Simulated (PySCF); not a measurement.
Gas-phase reaction: 2 SnHCl3 → SnCl3 + SnH2 + 3 Cl

Method: PySCF energies plus ideal-gas RRHO corrections (1 bar). † marks an energy on the PBE0/def2-TZVP geometry and frequencies. MP2 freezes the core. Open shells (unrestricted): SnCl3 (multiplicity 2), Cl (multiplicity 2, electronic degeneracy 6); the rest are closed-shell singlets. Spin-orbit splitting is ignored; it lowers the true energy and changes the entropy of Cl. B3LYP is the form with VWN-RPA correlation. Sn: scalar-relativistic def2 core potential, no spin-orbit coupling. SnHCl3, SnCl3, SnH2: computed as isolated molecules; such fragments, hydroxides, amides, oligomers or adducts are transient or little studied in the gas. MP2 isn't extrapolated to the basis-set limit; its ΔH°(298 K) is 985.4 kJ in def2-SVP and 1054.7 kJ in def2-TZVPP. The harmonic model lacks anharmonicity and excited electronic states, which grow with temperature; levels with a mode under 35 cm⁻¹ are left out. Soft modes under 120 cm⁻¹ make the harmonic entropy rough for SnHCl3, SnCl3.

ΔH° and ΔS° at 298 K: B3LYP/def2-TZVP† 936 kJ, 394 J/K; HF/def2-TZVP† 768 kJ, 394 J/K; MP2/def2-TZVPP† 1055 kJ, 394 J/K.

**Question.** With the heat capacities included, give log10 K (1 bar) at 500, 1000, 1200, 1600, 2000 K from B3LYP/def2-TZVP†, HF/def2-TZVP†, MP2/def2-TZVPP†.

**Answer.** 
```
T (K)  B3LYP/def2-TZVP†  HF/def2-TZVP†  MP2/def2-TZVPP†
-----  ----------------  -------------  ---------------
500               -77.2          -59.7            -89.6
1000              -28.4          -19.6            -34.6
1200              -20.3          -13.0            -25.4
1600              -10.2           -4.7            -14.1
2000               -4.2            0.2             -7.2
```
